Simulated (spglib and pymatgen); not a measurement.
# Nd(CuO2)2: one structure

```
CELL_PARAMETERS angstrom
      4.05183    -4.84256     0.00000
      4.05183     4.84256     0.00000
     -3.99362     0.00000     4.12953
ATOMIC_POSITIONS crystal
  Nd 0.12455 0.87545 0.25000
  Nd 0.87545 0.12455 0.75000
  Cu 0.50000 0.00000 0.00000
  Cu 0.00000 0.50000 0.50000
  Cu 0.50000 0.50000 0.00000
  Cu 0.50000 0.50000 0.50000
  O  0.82555 0.47161 0.67987
  O  0.17445 0.52839 0.32013
  O  0.52839 0.17445 0.82013
  O  0.47161 0.82555 0.17987
  O  0.70440 0.85690 0.89418
  O  0.29560 0.14310 0.10582
  O  0.14310 0.29560 0.60582
  O  0.85690 0.70440 0.39418
```

Q: Give the reciprocal lattice vectors (with 2π) and the volume of the Brillouin zone.

A: rows in 1/Å:
```
 0.7754  -0.6487   0.7498
 0.7754   0.6487   0.7498
 0.0000   0.0000   1.5215
```

Zone volume 1.531 Å⁻³.

Q: Reduce the Γ-centred 9×9×11 Monkhorst–Pack mesh by symmetry and time reversal: how many points are left?

A: 250 of 891.

Structure: Materials Project mp-4371, relaxed with DFT. Worked out with spglib and pymatgen to 0.01 Å.
